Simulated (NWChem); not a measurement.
System: CH4Cl2OSi; SMILES [SiH](Cl)(CO)Cl

NWChem input:

```
start job
memory heap 200 mb stack 900 mb global 1100 mb
geometry units angstroms noautosym nocenter noautoz
  O     -0.877086     2.450378     0.116923
  C     -1.204668     1.179337    -0.435821
  Si    -0.087499    -0.073823     0.433093
  Cl    -0.703463    -1.970167    -0.148956
  Cl     1.882625     0.220361    -0.121793
  H     -1.359144     3.135268    -0.371300
  H     -1.033447     1.130123    -1.522631
  H     -2.256891     0.900921    -0.257656
  H     -0.161476     0.002126     1.904761
end
basis spherical
  O library def2-svp
  C library def2-svp
  Si library def2-svp
  Cl library def2-svp
  H library def2-svp
end
dft
  xc b3lyp
  iterations 150
end
cosmo
  do_cosmo_smd true
  solvent ethanol
end
task dft energy
```

All runs use the structure optimised with B3LYP/6-31G* (spherical d). B3LYP is NWChem's, with the RPA form of VWN correlation. Solvent: ethanol.

Level: B3LYP/def2-SVP with SMD (1 M gas to 1 M solution), gas-phase geometry. Reactions with the solvent are ignored.

**Question.** What results follow from this input? (B3LYP/def2-SVP, SMD on the gas-phase geometry.) Quantities: solvation free energy (kcal/mol); cavity-dispersion-structure term (kcal/mol); dipole in solution (D).

**Answer.** 
| Property | Result |
|---|---|
| solvation free energy (kcal/mol) | -7.7 |
| cavity-dispersion-structure term (kcal/mol) | -1.2 |
| dipole in solution (D) | 3.41 |
